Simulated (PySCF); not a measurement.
Gas-phase reaction: 3 SnH4 + SnF4 ⇌ 4 SnH3F

Computed with PySCF (xtb for GFN2) and rigid-rotor harmonic-oscillator thermochemistry at 1 bar. † marks an energy on the PBE0/def2-TZVP geometry and frequencies; other levels use their own. All species are closed-shell singlets. Sn: scalar-relativistic def2 core potential, no spin-orbit coupling. SnH3F: computed as isolated molecules; such fragments, hydroxides, amides, oligomers or adducts are transient or little studied in the gas.

PBE/def2-SVP gives ΔH°(298 K) = -18 kJ.

Problem. What do GFN2-xTB, ωB97M-V/def2-TZVP†, ωB97X-V/def2-TZVP† give?

Solution. GFN2-xTB: -82 kJ; ωB97M-V/def2-TZVP†: -29 kJ; ωB97X-V/def2-TZVP†: -30 kJ. For scale, ΔH°(298 K) is -18 kJ at this level, -29 kJ at ωB97M-V/def2-TZVP†, and runs from -82 to -11 kJ over the 18 levels computed († marks an energy on the PBE0/def2-TZVP geometry).
